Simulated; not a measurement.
System: SiBr₃, charge 0, multiplicity 2. It need not be the lowest isomer of its formula. SMILES: Br[Si](Br)Br
Geometry from a B3LYP-D3(BJ)/def2-TZVP optimisation:
```
Si
Br 1 2.2352
Br 1 2.2352 2 109.89
Br 1 2.2352 2 109.89 3 121.03
```
Charge 0, spin multiplicity 2.

Wanted: vertical ionisation energy (to the singlet state of charge +1; each state is the SCF solution reached for its spin; the molecule has degenerate orbitals, so one determinant may break the symmetry), in eV. Valence correlation only, unless marked. UHF or UKS for open shells. Spin-orbit coupling is left out. Frozen are the shells of the preceding noble gas and the d and f shells that filled before the atom's block. Non-relativistic. CBS(X,Y): correlation extrapolated as X^-3; Hartree-Fock from the larger set. [CCSD(T)-MP2]/basis is that difference in the basis named.

RI-MP2/CBS(def2-TZVPPD,def2-QZVPPD)+[CCSD(T)-MP2]/def2-TZVPPD gives 8.79 eV.

**Question.** Another calculation gave 8.95 eV. Which level was it?
A) BHLYP/def2-TZVPD
B) SVWN5/def2-TZVPD
C) wB97M-V/def2-TZVPD

**Answer.** A, BHLYP/def2-TZVPD. The others give 8.78 (wB97M-V), 8.66 (SVWN5) eV.
